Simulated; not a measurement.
A self-consistent single point of KTaO₃ (P1, 5 atoms in the cell) with the unnamed code.

Method of the run: PBEsol, PAW files made with PBE (plane waves; the unnamed code).

```
KTaO3
1.0
    3.99488     0.00000     0.00000
    0.00000     3.99488     0.00000
    0.00000     0.00000     3.99488
K Ta O
1 1 3
Direct
  0.49867   0.50232   0.50030
  0.99991   0.99534   0.00301
  0.00007   0.50047   0.99383
  0.49555   0.99636   0.00923
  0.00579   0.00551   0.49362
```

Reference input (self-consistent single point, DFT, PBEsol, plane waves, PAW files made with PBE): basis.ecutwfc = 420 eV; kpoints.mp_grid.grid = 4 4 4; kpoints.mp_grid.shift = 0.5 0.5 0.5; hamiltonian.xc = pbesol; hamiltonian.pseudopotentials = {kind: paw} (the program's default PAW files); scf.occupations.method = fixed. This run's input differs from it in these lines:

Input for the unnamed code:
```diff
@@ -13,3 +13,3 @@
 basis:
-  ecutwfc: 420.0
+  ecutwfc: 250.0
 kpoints:
```

Log, with long lists cut:

```
SCF iter   1: F=—  HF=-13008.040002 eV  |F-HF|=—  |Δ(HF+E_count)|=         —  Δρ=7.72e-2  dr2=2.11e0  ethr=3.10e-3  ⟨swp⟩=4.1  Hψ=3363  notcnv=0  defer=76
all-band conjugate gradients solve this SCF's bands
preconditioner: auto → Resta (q_TF=auto, 2.524 Å⁻¹)
SCF iter   2: F=—  HF=-13007.486753 eV  |F-HF|=—  |Δ(HF+E_count)|=   5.53e-1  Δρ=3.45e-2  dr2=6.20e-1  ethr=3.10e-3  ⟨swp⟩=2.0  Hψ=1525  notcnv=0  defer=75
   [... lines left out ...]
SCF iter   6: F=—  HF=-13007.322166 eV  |F-HF|=—  |Δ(HF+E_count)|=   1.10e-4  Δρ=9.14e-5  dr2=3.23e-6  ethr=5.03e-7  ⟨swp⟩=2.0  Hψ=1246  notcnv=0  defer=65
SCF iter   7: F=—  HF=-13007.322382 eV  |F-HF|=—  |Δ(HF+E_count)|=   2.16e-4  Δρ=5.24e-5  dr2=9.35e-7  ethr=8.08e-9  ⟨swp⟩=2.9  Hψ=1457  notcnv=0  defer=51
SCF iter   8: F=—  HF=-13007.322382 eV  |F-HF|=—  |Δ(HF+E_count)|=   2.46e-7  Δρ=2.89e-5  dr2=4.16e-7  ethr=2.34e-9  ⟨swp⟩=2.0  Hψ=1232  notcnv=0  defer=52
SCF iter   9: F=-13007.322382 eV  HF=-13007.322382 eV  |F-HF|=6.70e-9  |Δ(HF+E_count)|=   4.28e-8  Δρ=5.22e-6  dr2=1.38e-8  ethr=2.50e-10  ⟨swp⟩=8.8  Hψ=3775  notcnv=0
SCF 1 converged in 9 iterations: F = -13007.322382 eV  dr2 = 1.38e-8
Free energy (F): -13007.322382 eV
Internal energy: -13007.322382 eV  (E = F + TS)
E sigma→0 (E₀):  -13007.322382 eV
Fermi energy:    8.294585 eV
--- Forces (eV/Å), atoms counted from 1 ---
  atom   1  K      0.00930570    -0.06927930     0.00787333
  atom   2  Ta    -0.00055780     0.10235488    -0.05210625
  atom   3  O     -0.11154852     0.01551926    -0.01516310
  atom   4  O      0.32152966     0.06049840    -0.30526571
  atom   5  O     -0.21882365    -0.10918641     0.36458856
--- Stress (GPa, compression-positive) ---
       -4.597699       0.014174      -0.111499
        0.014174      -4.670572      -0.022692
       -0.111499      -0.022692      -4.322476
  P = ⅓ Tr σ = -4.5302 GPa (-45.302 kbar)
  The stress holds the Pulay correction. Without it, at fixed plane waves, as pw.x and ABINIT print it: P = -59.7262 GPa
```

The run converged in 9 iterations. Against the reference run the free energy goes up by 942 meV/atom, the pressure goes from -1.42 to -4.53 GPa, the largest force goes from 0.434 to 0.447 eV/Å and the gap on the mesh goes from 3.092 to 3.170 eV.

The starting cell comes from a database of computed structures (which also holds hypothetical and non-ambient phases and stackings), without a prior relaxation at this level. Its atoms were displaced at random from the sites of space group no. 221. Spin-orbit coupling is off. The unnamed code's pressure includes its estimate of the finite-basis (Pulay) stress. Without the estimate this run gives -59.73 GPa. The cutoff lies below the one recommended for these files. The shifted mesh does not hold Γ, so a gap read on it misses any band edge there.
